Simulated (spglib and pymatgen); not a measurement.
Simulated powder pattern, Cu Kα1, λ = 1.54056 Å (kinematic, ideal powder, no thermal factors, no anomalous dispersion; the 14 strongest lines at most, above 1 %, up to 2θ = 90°):

```
2θ (°)  I/Imax (%)
------  ----------
17.89           72
23.91           37
30.03          100
30.71           47
40.27           74
40.67           21
42.14           39
47.38           64
48.96           25
58.91           29
60.83           21
61.08           36
61.39           25
69.32           16
```

### Question
Pick the candidate that matches the pattern.
A) NaCoF3, Cmcm (No. 63), a = 3.0429 Å, b = 9.9057 Å, c = 7.4360 Å, α = β = γ = 90.00°
B) Na2HF4, P2/m (No. 10), a = 4.6610 Å, b = 3.4959 Å, c = 5.8623 Å, α = γ = 90.00°, β = 110.74°
C) NaCoO2, R-3m, hexagonal axes (No. 166), a = b = 2.8814 Å, c = 15.4400 Å, α = β = 90.00°, γ = 120.00°
D) NaAsF6, Fm-3m (No. 225), a = b = c = 7.9661 Å, α = β = γ = 90.00°

### Answer
A, NaCoF3, Cmcm (No. 63), a = 3.0429 Å, b = 9.9057 Å, c = 7.4360 Å, α = β = γ = 90.00°

Other candidates: Na2HF4, DFT-relaxed, Materials Project mp-37458; NaAsF6, DFT-relaxed, Materials Project mp-1087215; NaCoO2, DFT-relaxed, Materials Project mp-18921.

Coordinates from mp-1078336 of the Materials Project (computed, not measured). Worked out with spglib and pymatgen to 0.01 Å.
